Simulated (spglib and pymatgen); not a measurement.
Space group Immm (No. 71); a = 3.517 Å, b = 3.928 Å, c = 12.616 Å, α = β = γ = 90.00°

```tsv
atom	site	symmetry	x	y	z
Sr	4j	mm2	0.5000	0.0000	0.1469
Cu	2d	mmm	0.0000	0.5000	0.0000
O	2a	mmm	0.0000	0.0000	0.0000
O	4j	mm2	0.0000	0.5000	0.1542
```

Problem. Describe the stacking of atomic layers parallel to (011) and the surface mesh of an ideal cut.

Solution. Surface mesh 3.517 Å × 6.837 Å, angle 104.9°, area 23.23 Å². The stacking repeats (up to a lateral shift) every 3.750 Å. Layers (atoms within 0.1 Å grouped), per mesh:

```csv
layer,height (Å),atoms,formal charge,gap to next (Å)
1,0.00,Sr,+2,0.55
2,0.55,O,-2,0.55
3,1.10,Sr,+2,0.75
4,1.85,O,-2,0.58
5,2.43,Cu,+2,0.58
6,3.00,O,-2,0.75
```

With formal charges Sr +2, Cu +2, O -2: every repeat unit of whole layers carries a dipole, Tasker type III (polar); the ideal cut needs charge compensation.

Structure: Materials Project mp-5456, relaxed with DFT. Worked out with spglib and pymatgen to 0.01 Å.
